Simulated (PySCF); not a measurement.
Gas-phase reaction: SF2 + 4 F ⇌ SF6

Energies from PySCF (xtb for GFN2), thermal terms from the rigid-rotor harmonic-oscillator model, ideal gas at 1 bar. 'Table' is the NASA 1993 thermochemical table (part measured, part estimated). † marks an energy on the PBE0/def2-TZVP geometry and frequencies; other levels use their own. MP2 and CCSD(T) freeze the core. 6-31G* has spherical d functions here. Open shells (unrestricted): F (multiplicity 2, electronic degeneracy 6); the rest are closed-shell singlets. GFN2 has no spin-polarisation term. Spin-orbit splitting is ignored; it lowers the true energy and changes the entropy of F. B3LYP is the form with VWN-RPA correlation. MP2 isn't extrapolated to the basis-set limit; its ΔH°(298 K) is -1119.1 kJ in def2-SVP and -1319.9 kJ in def2-TZVPP. CCSD(T) isn't extrapolated to the basis-set limit; its ΔH°(298 K) is -1001.2 kJ in def2-SVP and -1189.2 kJ in def2-TZVPP. The harmonic model lacks anharmonicity and excited electronic states, which grow with temperature; levels with a mode under 35 cm⁻¹ are left out. The table's entry may be an old estimate for SF2 (not checked at source).

```json
[
 {"level": "table", "ΔH°(298 K), kJ": "-1241.4", "minus table": "-", "ΔG°(600 K), kJ": "-877.7"},
 {"level": "B3LYP/6-31G*", "ΔH°(298 K), kJ": "-1153.0", "minus table": "88.4", "ΔG°(600 K), kJ": "-788.7"},
 {"level": "BLYP/def2-TZVP†", "ΔH°(298 K), kJ": "-1178.0", "minus table": "63.4", "ΔG°(600 K), kJ": "-811.3"},
 {"level": "CCSD(T)/def2-TZVPP†", "ΔH°(298 K), kJ": "-1189.2", "minus table": "52.2", "ΔG°(600 K), kJ": "-822.5"},
 {"level": "GFN2-xTB", "ΔH°(298 K), kJ": "-1533.9", "minus table": "-292.5", "ΔG°(600 K), kJ": "-1177.9"},
 {"level": "HF/def2-TZVP†", "ΔH°(298 K), kJ": "-638.8", "minus table": "602.6", "ΔG°(600 K), kJ": "-272.1"},
 {"level": "M06-2X/def2-TZVP†", "ΔH°(298 K), kJ": "-1234.4", "minus table": "7.0", "ΔG°(600 K), kJ": "-867.7"},
 {"level": "MP2/def2-SVP†", "ΔH°(298 K), kJ": "-1119.1", "minus table": "122.3", "ΔG°(600 K), kJ": "-752.4"},
 {"level": "MP2/def2-TZVPP†", "ΔH°(298 K), kJ": "-1319.9", "minus table": "-78.5", "ΔG°(600 K), kJ": "-953.2"},
 {"level": "PBE0/def2-QZVP†", "ΔH°(298 K), kJ": "-1229.7", "minus table": "11.7", "ΔG°(600 K), kJ": "-863.0"},
 {"level": "PBE0/def2-SVP†", "ΔH°(298 K), kJ": "-1146.0", "minus table": "95.4", "ΔG°(600 K), kJ": "-779.4"},
 {"level": "ωB97M-V/def2-TZVP†", "ΔH°(298 K), kJ": "-1244.2", "minus table": "-2.8", "ΔG°(600 K), kJ": "-877.5"}
]
```
